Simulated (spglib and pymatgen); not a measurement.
```yaml
crystal:
  lattice:
    - [9.40372, -1.85373, 0.00000]
    - [9.40372, 1.85373, 0.00000]
    - [-2.19533, 0.00000, 8.74946]
  atoms:
    - { symbol: Rb, position: [0.50000, 0.50000, 0.50000] }
    - { symbol: V, position: [0.00000, 0.00000, 0.00000] }
    - { symbol: V, position: [0.65129, 0.65129, 0.99034] }
    - { symbol: V, position: [0.34871, 0.34871, 0.00966] }
    - { symbol: V, position: [0.71231, 0.71231, 0.34602] }
    - { symbol: V, position: [0.28769, 0.28769, 0.65398] }
    - { symbol: Se, position: [0.42796, 0.42796, 0.82892] }
    - { symbol: Se, position: [0.57204, 0.57204, 0.17108] }
    - { symbol: Se, position: [0.91217, 0.91217, 0.17652] }
    - { symbol: Se, position: [0.08783, 0.08783, 0.82348] }
    - { symbol: Se, position: [0.83643, 0.83643, 0.51299] }
    - { symbol: Se, position: [0.16357, 0.16357, 0.48701] }
    - { symbol: Se, position: [0.76074, 0.76074, 0.84519] }
    - { symbol: Se, position: [0.23926, 0.23926, 0.15481] }
```

Q: Give the reciprocal lattice vectors (with 2π) and the volume of the Brillouin zone.

A: rows in 1/Å:
```
 0.3341  -1.6947   0.0838
 0.3341   1.6947   0.0838
 0.0000   0.0000   0.7181
```

Zone volume 0.8132 Å⁻³.

Q: Reduce the Γ-centred 10×10×4 Monkhorst–Pack mesh by symmetry and time reversal: how many points are left?

A: 117 of 400.

Structure: Materials Project mp-1103598, relaxed with DFT. (spglib and pymatgen; tolerance 0.01 Å.)
